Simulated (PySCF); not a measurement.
Gas-phase reaction: GeBr2 + 3 GeF4 ⇌ Br2 + 4 GeF3

Energies from PySCF, thermal terms from the rigid-rotor harmonic-oscillator model, ideal gas at 1 bar. † marks an energy on the PBE0/def2-TZVP geometry and frequencies; other levels use their own. MP2 freezes the core. 6-31G* has spherical d functions here. Open shells (unrestricted): GeF3 (multiplicity 2); the rest are closed-shell singlets. B3LYP is the form with VWN-RPA correlation. Br, Ge: all electrons, no relativistic terms. GeF3: computed as isolated molecules; such fragments, hydroxides, amides, oligomers or adducts are transient or little studied in the gas. MP2 isn't extrapolated to the basis-set limit.

| level | ΔH°(298 K), kJ |
|---|---|
| B3LYP/6-31G* | 667 |
| HF/def2-TZVP† | ? |
| M06-2X/def2-TZVP† | 712 |
| MP2/def2-SVP† | 759 |
| MP2/def2-TZVPP† | ? |
| PBE/def2-SVP | 648 |
| PBE0/def2-QZVP† | 673 |
| LDA/def2-TZVP† | ? |
| ωB97M-V/def2-TZVP† | ? |

Complete the blanks.


- HF/def2-TZVP†, ΔH°(298 K), kJ: 638
- MP2/def2-TZVPP†, ΔH°(298 K), kJ: 758
- LDA/def2-TZVP†, ΔH°(298 K), kJ: 703
- ωB97M-V/def2-TZVP†, ΔH°(298 K), kJ: 697
